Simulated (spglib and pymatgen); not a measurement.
Space group P6₃/mmc (No. 194); a = b = 5.294 Å, c = 8.628 Å, α = β = 90.00°, γ = 120.00°

| atom | site | symmetry | x | y | z |
|---|---|---|---|---|---|
| Ba | 2b | -6m2 | 0.0000 | 0.0000 | 0.2500 |
| Tl | 4f | 3m. | 0.3333 | 0.6667 | 0.0463 |

The cell is strained by -3 % along [001]; perpendicular directions and fractional coordinates are kept.

Task: Which space group has the crystal after this change?

Result: Hexagonal, point group 6/mmm (order 24, from 24), Pearson symbol hP6. Geometry alone; nothing is said of energy. Sites in one of the equivalent settings:

Space group P6₃/mmc (No. 194); a = b = 5.294 Å, c = 8.369 Å, α = β = 90.00°, γ = 120.00°

| atom | site | symmetry | x | y | z |
|---|---|---|---|---|---|
| Ba | 2b | -6m2 | 0.0000 | 0.0000 | 0.2500 |
| Tl | 4f | 3m. | 0.3333 | 0.6667 | 0.0463 |

The structure is the DFT-relaxed one (GGA, GGA+U or r2SCAN) of Materials Project entry mp-30434. Worked out with spglib and pymatgen to 0.01 Å.
